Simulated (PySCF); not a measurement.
Gas-phase reaction: 3 AlH3 + 2 AlCl2 ⇌ 5 AlH + 4 HCl

Energies from PySCF, thermal terms from the rigid-rotor harmonic-oscillator model, ideal gas at 1 bar. † marks an energy on the PBE0/def2-TZVP geometry and frequencies; other levels use their own. MP2 freezes the core. Open shells (unrestricted): AlCl2 (multiplicity 2); the rest are closed-shell singlets. AlH3: computed as isolated molecules; such fragments, hydroxides, amides, oligomers or adducts are transient or little studied in the gas. MP2 isn't extrapolated to the basis-set limit; its ΔH°(298 K) is 1006.9 kJ in def2-SVP and 1006.8 kJ in def2-TZVPP. The harmonic model lacks anharmonicity and excited electronic states, which grow with temperature; levels with a mode under 35 cm⁻¹ are left out.

ΔH° and ΔS° at 298 K: BLYP/def2-TZVP† 882 kJ, 484 J/K; MP2/def2-SVP† 1007 kJ, 484 J/K; PBE/def2-SVP 979 kJ, 483 J/K.

Q: With the heat capacities included, give log10 K (1 bar) at 800, 1400, 1600, 1800, 2000 K from BLYP/def2-TZVP†, MP2/def2-SVP†, PBE/def2-SVP.

A: 
```csv
T (K),BLYP/def2-TZVP†,MP2/def2-SVP†,PBE/def2-SVP
800,-32.1,-40.3,-38.6
1400,-7.6,-12.3,-11.4
1600,-3.6,-7.7,-6.9
1800,-0.5,-4.1,-3.4
2000,2.0,-1.3,-0.7
```
